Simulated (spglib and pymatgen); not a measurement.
Space group Cmmm (No. 65); a = 5.017 Å, b = 6.931 Å, c = 6.921 Å, α = β = γ = 90.00°

```csv
atom,site,symmetry,x,y,z
Ba,2a,mmm,0.0000,0.0000,0.0000
Sr,2c,mmm,0.0000,0.5000,0.5000
```

Do the factor-group analysis of the Γ-point phonons.

Point group mmm, 2 atoms in the primitive cell, 6 modes. Γ = 2B1u + 2B2u + 2B3u. Acoustic: B1u + B2u + B3u. IR active: B1u + B2u + B3u. Raman active: none. Silent: none. (Labels as in phonopy's character tables, standard setting.)

The structure is the DFT-relaxed one (GGA, GGA+U or r2SCAN) of Materials Project entry mp-1227725. Worked out with spglib and pymatgen to 0.01 Å.
